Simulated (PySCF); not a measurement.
Gas-phase reaction: ZnH₂ + 2 C₃H₈ = ZnCH₃ + 5 CH₃

Energies from PySCF, thermal terms from the rigid-rotor harmonic-oscillator model, ideal gas at 1 bar. † marks an energy on the PBE0/def2-TZVP geometry and frequencies; other levels use their own. CCSD(T) freezes the core. Open shells (unrestricted): ZnCH₃ (multiplicity 2), CH₃ (multiplicity 2); the rest are closed-shell singlets. Zn: all electrons, no relativistic terms. ZnH₂, ZnCH₃: computed as isolated molecules; such fragments, hydroxides, amides, oligomers or adducts are transient or little studied in the gas. CCSD(T) isn't extrapolated to the basis-set limit.

PBE/def2-SVP gives ΔH°(298 K) = 1042 kJ.

### Question
What do CCSD(T)/def2-TZVPP†, M06-2X/def2-TZVP†, PBE0/def2-TZVP give?

### Answer
CCSD(T)/def2-TZVPP†: 982 kJ; M06-2X/def2-TZVP†: 990 kJ; PBE0/def2-TZVP: 975 kJ. For scale, ΔH°(298 K) is 1042 kJ at this level, 1021 kJ at ωB97M-V/def2-TZVP†, and runs from 625 to 1513 kJ over the 20 levels computed († marks an energy on the PBE0/def2-TZVP geometry).
